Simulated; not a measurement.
A run for the program: U-PBE/cc-pV(T+d)Z on AlF, a point of a bond scan (R = 1.672 Å). Files ending in .json are basis or fitting sets from the Basis Set Exchange.

Input for the program:
```yaml
crystal:
  periodic: [false, false, false]
  atoms:
    - {symbol: Al, position_ang: [-0.00000000, -0.00000000, -0.68383978]}
    - {symbol: F, position_ang: [0.00000000, 0.00000000, 0.98776856]}
basis:
  gaussian:
    orbitals: cc-pV_T+d_Z.json
hamiltonian:
  xc: {name: PBE}
magnetization: {spin_polarized: true, initial_magnetization: 0}
```

Output:

```
WARN dft: RAYON_NUM_THREADS=1 ignored (pool sized by the plan → 1); use --threads N
Functional definition: PBE
integrals: 0.01 GiB planned
432 factors; their error is unknown
mean field: 0.15 GiB planned
mean field evaluation 1: about -9307.7041 eV, gradient 3.1e1 eV
mean field evaluation 2: about -9259.7646 eV, gradient 1.2e2 eV
mean field evaluation 4: about -9310.3832 eV, gradient 2.6e0 eV
mean field evaluation 8: about -9310.3945 eV, gradient 2.0e-2 eV
mean field -9310.39446036 eV, -342.1506856063 hartree, gradient 2.4e-5 eV, S^2 0.000000; 0 other end points of the search recorded, 0 dependent functions left out
reference -9310.39448832 eV, -342.1506866338 hartree; 11, 11 occupied and 58, 58 virtual orbitals, 432 factors
Total energy: -9310.39448832 eV, -342.1506866338 hartree
```

The run converged.

Cost: very roughly 0.4 core-seconds.
